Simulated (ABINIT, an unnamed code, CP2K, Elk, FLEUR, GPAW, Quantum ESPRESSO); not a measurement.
**Code comparison for La3PbC (P1, 5 atoms in the cell)**

Self-consistent single point, at a second geometry (lattice scaled by 0.98). First geometry:

```yaml
crystal:
  lattice:
    - [5.23917, 0.00000, 0.00000]
    - [0.00000, 5.23917, 0.00000]
    - [0.00000, 0.00000, 5.23917]
  atoms:
    - { symbol: La, position: [0.49930, 0.99835, 0.49072] }
    - { symbol: La, position: [0.98674, 0.50695, 0.50494] }
    - { symbol: La, position: [0.50624, 0.50334, 0.00211] }
    - { symbol: Pb, position: [0.00756, 0.00110, 0.00194] }
    - { symbol: C, position: [0.50016, 0.49026, 0.50029] }
```

Shared settings, as the unnamed code writes them: kpoints.mp_grid.grid = 3 3 3; scf.occupations.method = fermi_dirac; scf.occupations.width = 0.136 eV. Potentials and cutoffs stand in the table.

```
code                                                                                                              model  ΔF from the first geometry (meV/atom)  largest force (eV/Å)           cutoff
----------------  -----------------------------------------------------------------------------------------------------  -------------------------------------  --------------------  ---------------
CP2K                               LDA (Pade form), GPW, DZVP-MOLOPT-SR-GTH basis, GTH-PADE potentials (GTH_POTENTIALS)                                  -12.3                 0.695      grid 500 Ry
unnamed                                                                             LDA (PW92), PAW files made with PBE                                  -25.0                 0.589           420 eV
Elk               LDA (PW92), all-electron FP-LAPW, Elk's shipped species files, APW+lo basis with extra local orbitals                                  -25.8                     –       rgkmax 7.5
ABINIT                                                                               LDA (PW92), PAW (JTH v2.0 LDA PAW)                                  -22.6                 0.609            52 Ry
GPAW                                                      LDA (Perdew-Wang 92), GPAW PAW datasets LDA (gpaw-data 1.0.1)                                  -24.3                 0.606           950 eV
Quantum ESPRESSO                                                    LDA (PZ), GBRV 1.5 ultrasoft (LDA) pseudopotentials                                  -23.4                 0.607            40 Ry
FLEUR                                  LDA (Vosko-Wilk-Nusair), all-electron FLAPW (FLEUR), scalar-relativistic valence                                  -23.4                     –  Kmax 3.8 1/bohr
```

Size of the force on each atom (eV/Å): Sizes of forces hide their directions.

```csv
code,La1,La2,La3,Pb4,C5
CP2K,0.311,0.695,0.359,0.085,0.184
unnamed code,0.262,0.589,0.301,0.093,0.160
ABINIT,0.264,0.609,0.305,0.094,0.171
GPAW,0.267,0.606,0.308,0.093,0.165
Quantum ESPRESSO,0.269,0.607,0.311,0.092,0.167
```

A dash marks a value that a program does not give, or that is left out as unsure.

On the unnamed code's run: spin-orbit coupling is off.

The spread over the programs that give each value: ΔF from the first geometry within 13.5 meV/atom; largest force within 0.106 eV/Å.

CP2K uses small atom-centred bases, whose incompleteness enters pressures, forces and empty levels differently from a plane-wave cutoff. Elk and FLEUR treat all electrons, but the usual bases taken here (sphere radii, linearisation, local orbitals, empty states) were not tested for convergence, so the values are no reference for the others. The same LDA comes in different parametrisations, which differ slightly. In the pressure, CP2K (by 1.24) lies more than 1 GPa from the median of the plane-wave programs. In the force vectors, CP2K (by 0.092) lies more than 0.08 eV/Å from the median of the plane-wave programs.

The shared mesh is coarse (it stands for a supercell whose shortest vector is 15 Å), so the values are not converged in it.

The starting cell comes from a database of computed structures (which also holds hypothetical and non-ambient phases and stackings), without a prior relaxation at this level. Its atoms were displaced at random from the sites of space group no. 221. For this run, on top of that: lattice scaled by 0.98.

Keys are those of the unnamed code.
